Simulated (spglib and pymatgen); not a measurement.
# Sr5Al9: a form to analyse

Sr5Al9: trigonal, a = 5.8538 Å, b = 5.8538 Å, c = 35.6239 Å, α = 90.00°, β = 90.00°, γ = 120.00°.

Give the spacings of the planes (-1 2 0) and (-1 -1 2) and the angle between them.

d(-1 2 0) = 2.927 Å, d(-1 -1 2) = 2.888 Å, angle between normals 119.6°; both lie in the zone [423].

Compute d for (012) and (-2 3 2) and their interplanar angle.

d(012) = 4.876 Å, d(-2 3 2) = 1.905 Å, angle between normals 41.2°; both lie in the zone [-2 -2 1].

Give the spacings of the planes (-1 2 1) and (321) and the angle between them.

d(-1 2 1) = 2.917 Å, d(321) = 1.162 Å, angle between normals 66.5°; both lie in the zone [0 1 -2].

Structure: Materials Project mp-1109, relaxed with DFT. Worked out with spglib and pymatgen to 0.01 Å.
